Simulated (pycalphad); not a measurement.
Computed with pycalphad from the COST 507 light-alloy database (1999), at 1 atm. The data set is of 1999 and partly superseded. Amounts are mole fractions of atoms.

Task: Give the equilibrium state of Mg-65Zn (at.%) at 475 K.

Result: LAVES_C14, fraction 0.755, with 66.6 Zn at.%; MG2ZN3, fraction 0.245, with 60.0 Zn at.%.

Task: Give the equilibrium state of Mg-65Zn (at.%) at 700 K.

Result: LAVES_C14, fraction 0.961, with 66.1 Zn at.%; liquid, fraction 0.039, with 36.6 Zn at.%.

Database names, with the compositions (at.%) that they take in these runs: LAVES_C14: Zn 66 Mg 33; MG2ZN3: Zn 60 Mg 40.
